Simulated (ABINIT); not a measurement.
ABINIT 10.0.3, DFT, PBE, plane waves, JTH v2.0 PBE PAW: O2, atoms displaced (from the phase in space group 69, mp-607540), 2 atoms. Basis and mesh were picked for this test and aren't claimed converged.

```
Property                                                               Result
----------------------------------------  -----------------------------------
cell                                      4.33, 4.18, 2.41 Å; 77.1, 70, 32.9°
distance to the nearest atom                                   1.21 to 1.21 Å
task                                                                      scf
ecut                                                                  17.5 Ha
pawecutdg                                                               35 Ha
nband                                                                       8
k mesh (ngkpt)                                                          6×6×6
shiftk                                                                  0×0×0
nstep                                                                     100
tolvrs                                                                  1e-09
occopt                                                                      7
tsmear                                                               0.002 Ha
prtwf                                                                       0
prtden                                                                      0
paral_kgb                                                                   1
ranks over k-points and spins (np_spkpt)                                    2
ranks over bands (npband)                                                   1
ranks over FFT planes (npfft)                                               1
bands a rank in one block (bandpp)                                          8
wfoptalg                                                                  114
nline                                                             4 (default)
dielng                                                      1.07748 (default)
kptopt                                                            1 (default)
k-points after symmetry                                                   112
bands                                                                       8
symmetry operations                                                         2
```

Settings of this run: diemac = 12, iscf = 17, npulayit = 7, iprcel = 0, diemix = 0.2; 2 ranks.

```
iteration  deltaE (Ha)     residm      nres2
---------  -----------  ---------  ---------
1           -3.215E+01  1.155E-03  9.696E+00
2            4.502E-03  4.253E-07  5.747E+00
3            5.894E-03  1.110E-05  1.406E-01
4           -4.459E-05  4.279E-06  6.440E-03
5           -1.072E-05  3.353E-08  7.761E-03
6            2.401E-06  1.397E-07  2.303E-04
7           -2.199E-06  2.801E-08  2.607E-05
8           -8.172E-07  2.737E-08  1.383E-05
9           -5.156E-07  4.015E-08  7.232E-06
10          -3.385E-07  1.228E-08  4.669E-06
11          -2.103E-07  4.481E-08  2.710E-06
12          -1.341E-07  6.122E-09  1.739E-06
13          -8.442E-08  1.868E-08  1.116E-06
14          -5.420E-08  8.024E-10  7.143E-07
15          -3.458E-08  5.497E-09  4.598E-07
16          -2.203E-08  4.507E-10  2.961E-07
17          -1.481E-08  2.661E-09  1.881E-07
18          -9.154E-09  3.045E-10  1.209E-07
19          -5.822E-09  9.109E-10  7.798E-08
20          -3.722E-09  1.475E-10  5.046E-08
21          -2.367E-09  3.170E-10  3.140E-08
22          -1.521E-09  2.858E-11  2.014E-08
23          -9.756E-10  9.563E-11  1.294E-08
24          -6.309E-10  4.657E-11  8.229E-09
25          -4.002E-10  5.928E-11  5.276E-09
26          -2.560E-10  1.681E-11  3.358E-09
27          -1.637E-10  3.417E-11  2.149E-09
28          -1.047E-10  1.966E-11  1.377E-09
29          -6.745E-11  2.012E-11  8.814E-10
```

It converged after 29 SCF iterations.

Question: Which change of one setting makes this cycle converge in far fewer steps?

Answer: This is not unique; one that fits is diemix = 1 (8 SCF iterations) or diemix = 0.7 (default) (9 SCF iterations), all else kept. The first change moves the result by: energy under 0.001 meV/atom, forces (largest component) 0.012 meV/Å, pressure under 0.001 GPa. Counts are of single runs.
